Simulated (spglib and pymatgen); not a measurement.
Simulated powder pattern, Fe Kα, λ = 1.93735 Å (kinematic, ideal powder, no thermal factors, no anomalous dispersion; the 14 strongest lines at most, above 1 %, up to 2θ = 90°):

| 2θ (°) | I/Imax (%) |
|---|---|
| 15.80 | 53 |
| 30.38 | 18 |
| 36.78 | 20 |
| 40.26 | 41 |
| 41.46 | 56 |
| 48.70 | 9.3 |
| 49.47 | 100 |
| 52.99 | 63 |
| 55.66 | 8.4 |
| 62.32 | 5.1 |
| 69.44 | 26 |
| 72.78 | 23 |
| 74.82 | 11 |
| 78.24 | 21 |

### Question
Which structure gives this pattern?
A. LaSi3Ru, I4mm (No. 107), a = b = 4.2655 Å, c = 9.9645 Å, α = β = γ = 90.00°
B. Tb(GeRu)2, I4/mmm (No. 139), a = b = 4.2380 Å, c = 9.8372 Å, α = β = γ = 90.00°
C. LaGeRu, P4/nmm, origin choice 1 (No. 129), a = b = 4.3423 Å, c = 7.0483 Å, α = β = γ = 90.00°
D. LaCeRu4, F-43m (No. 216), a = b = c = 7.6012 Å, α = β = γ = 90.00°

### Answer
C, LaGeRu, P4/nmm, origin choice 1 (No. 129), a = b = 4.3423 Å, c = 7.0483 Å, α = β = γ = 90.00°

Other candidates: LaCeRu4, DFT-relaxed, Materials Project mp-1222913; LaSi3Ru, DFT-relaxed, Materials Project mp-1069594; Tb(GeRu)2, DFT-relaxed, Materials Project mp-21079.

Coordinates from mp-19898 of the Materials Project (computed, not measured). (spglib and pymatgen; tolerance 0.01 Å.)
